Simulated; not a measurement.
Input:
A basis named .json is the Basis Set Exchange file of that set.

Input for the program:
```yaml
crystal:
  periodic: [false, false, false]
  atoms:
    - {symbol: Si, position_ang: [-0.00252809, 0.20600786, 1.26483190]}
    - {symbol: Si, position_ang: [0.00028961, -0.07169697, -1.09448491]}
    - {symbol: H, position_ang: [-1.11366971, -0.83677321, 1.45814679]}
    - {symbol: H, position_ang: [1.14538885, -0.79653817, 1.45610886]}
    - {symbol: H, position_ang: [0.02391269, -1.43144842, -1.75384508]}
    - {symbol: H, position_ang: [-1.18398486, 0.57133264, -1.77157706]}
    - {symbol: H, position_ang: [1.15969169, 0.61307477, -1.77369133]}
basis:
  gaussian:
    orbitals: aug-cc-pV_D+d_Z.json
total_charge: -1
magnetization: {spin_polarized: false}
correlation: {method: ccsd_t, electrons: outside_noble_gas}
output: {forces: true}
```

What final total energy does it print?

-581.05635 Eh (CCSD(T)/aug-cc-pV(D+d)Z). The basis has 109 functions. The run takes very roughly 40 core-seconds.

It need not be the lowest isomer of its formula. Whether it binds its extra electron was not tested at this geometry.
